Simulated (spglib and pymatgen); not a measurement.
Total pair distribution g(r) of the ideal crystal, all pairs weighted alike, broadened by a Gaussian of σ = 0.08 Å:

(r (Å), g(r)): (2.2, 0.00); (2.3, 0.07); (2.4, 1.07); (2.5, 3.57); (2.6, 2.52); (2.7, 0.40); (2.8, 0.66); (2.9, 3.99); (3.0, 5.43); (3.1, 2.19); (3.2, 0.45); (3.3, 0.04); (3.4, 0.00); (3.5, 0.00); (3.6, 0.00); (3.7, 0.00); (3.8, 0.00); (3.9, 0.00); (4.0, 0.00); (4.1, 0.00); (4.2, 0.18); (4.3, 1.46); (4.4, 2.50); (4.5, 1.40); (4.6, 2.53); (4.7, 2.47); (4.8, 0.53); (4.9, 0.38); (5.0, 2.09); (5.1, 2.56); (5.2, 0.66); (5.3, 0.04); (5.4, 0.01); (5.5, 0.20); (5.6, 1.14); (5.7, 1.50); (5.8, 1.46); (5.9, 1.95); (6.0, 0.88)

Problem. Pick the candidate that matches the pair distribution.
A) DyInCu, P-62m (No. 189), a = b = 7.4194 Å, c = 3.9161 Å, α = β = 90.00°, γ = 120.00°
B) DyIn5Co, P4/mmm (No. 123), a = b = 4.5445 Å, c = 7.4400 Å, α = β = γ = 90.00°
C) DyZnIn, P6₃/mmc (No. 194), a = b = 4.6124 Å, c = 7.2939 Å, α = β = 90.00°, γ = 120.00°
D) DyInCu4, F-43m (No. 216), a = b = c = 7.1637 Å, α = β = γ = 90.00°

Solution. D, DyInCu4, F-43m (No. 216), a = b = c = 7.1637 Å, α = β = γ = 90.00°

Other candidates: DyZnIn, DFT-relaxed, Materials Project mp-1018681; DyInCu, DFT-relaxed, Materials Project mp-1080594; DyIn5Co, DFT-relaxed, Materials Project mp-1078142.

The structure is the DFT-relaxed one (GGA, GGA+U or r2SCAN) of Materials Project entry mp-1080384. (spglib and pymatgen; tolerance 0.01 Å.)
